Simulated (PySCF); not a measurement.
Gas-phase reaction: 2 Si2H5 + 2 HCl → 2 SiH3Cl + Si2H6

Computed with PySCF and rigid-rotor harmonic-oscillator thermochemistry at 1 bar. † marks an energy on the PBE0/def2-TZVP geometry and frequencies. CCSD(T) freezes the core. Open shells (unrestricted): Si2H5 (multiplicity 2); the rest are closed-shell singlets. B3LYP is the form with VWN-RPA correlation. Si2H5: computed as isolated molecules; such fragments, hydroxides, amides, oligomers or adducts are transient or little studied in the gas. CCSD(T) isn't extrapolated to the basis-set limit; its ΔH°(298 K) is -438.3 kJ in def2-SVP and -459.4 kJ in def2-TZVPP. The harmonic model lacks anharmonicity and excited electronic states, which grow with temperature; levels with a mode under 35 cm⁻¹ are left out. Internal rotation in Si2H5, Si2H6 is treated as a harmonic vibration of one conformer, which makes the entropy rough.

ΔH° and ΔS° at 298 K: B3LYP/def2-TZVP† -459 kJ, -182 J/K; CCSD(T)/def2-SVP† -438 kJ, -182 J/K; HF/def2-TZVP† -429 kJ, -182 J/K.

### Question
With the heat capacities included, give log10 K (1 bar) at 500, 600, 1200, 1600, 2500 K from B3LYP/def2-TZVP†, CCSD(T)/def2-SVP†, HF/def2-TZVP†.

### Answer
```csv
T (K),B3LYP/def2-TZVP†,CCSD(T)/def2-SVP†,HF/def2-TZVP†
500,38.3,36.1,35.1
600,30.2,28.4,27.6
1200,10.0,9.1,8.7
1600,5.0,4.4,4.0
2500,-0.3,-0.8,-1.0
```
